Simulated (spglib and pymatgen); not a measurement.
```
CELL_PARAMETERS angstrom
      0.00000     7.58685     9.20842
      4.37026     0.00000     9.20842
      4.37026     7.58685     0.00000
ATOMIC_POSITIONS crystal
  Li 0.83305 0.16695 0.83305
  Li 0.16695 0.83305 0.16695
  Li 0.41695 0.08305 0.41695
  Li 0.08305 0.41695 0.08305
  Sr 0.62219 0.62219 0.37781
  Sr 0.37781 0.37781 0.62219
  Sr 0.62781 0.62781 0.87219
  Sr 0.87219 0.87219 0.62781
  Sr 0.12386 0.12386 0.87614
  Sr 0.87614 0.87614 0.12386
  Sr 0.12614 0.12614 0.37386
  Sr 0.37386 0.37386 0.12614
  Ge 0.17120 0.83460 0.66246
  Ge 0.83460 0.17120 0.33174
  Ge 0.33174 0.66246 0.83460
  Ge 0.66246 0.33174 0.17120
  Ge 0.07880 0.41540 0.58754
  Ge 0.41540 0.07880 0.91826
  Ge 0.91826 0.58754 0.41540
  Ge 0.58754 0.91826 0.07880
  Ge 0.66666 0.33334 0.66666
  Ge 0.33334 0.66666 0.33334
  Ge 0.58334 0.91666 0.58334
  Ge 0.91666 0.58334 0.91666
```

Task: Give it as an XYZ file.

Result: 
```xyz
24
Lattice="0.0000 7.5869 9.2084 4.3703 0.0000 9.2084 4.3703 7.5869 0.0000" Properties=species:S:1:pos:R:3 pbc="T T T"
Li     4.3703    12.6405     9.2084
Li     4.3703     2.5333     9.2084
Li     2.1851     6.3267     4.6042
Li     2.1851     1.2602     4.6042
Sr     4.3703     7.5869    11.4588
Sr     4.3703     7.5869     6.9581
Sr     6.5554    11.3803    11.5623
Sr     6.5554    11.3803    16.0630
Sr     4.3703     7.5869     2.2811
Sr     4.3703     7.5869    16.1357
Sr     2.1851     3.7934     2.3231
Sr     2.1851     3.7934     6.8853
Ge     6.5425     6.3249     9.2618
Ge     2.1980     8.8489     9.2618
Ge     6.5425     8.8489     9.1550
Ge     2.1980     6.3249     9.1550
Ge     4.3831     5.0554     4.5508
Ge     4.3574    10.1183     4.5508
Ge     4.3831    10.1183    13.8660
Ge     4.3574     5.0554    13.8660
Ge     4.3703    10.1157     9.2084
Ge     4.3703     5.0580     9.2084
Ge     6.5554     8.8514    13.8126
Ge     6.5554    13.9091    13.8126
```

The structure is the DFT-relaxed one (GGA, GGA+U or r2SCAN) of Materials Project entry mp-1191880. Analysis: spglib and pymatgen, 0.01 Å.
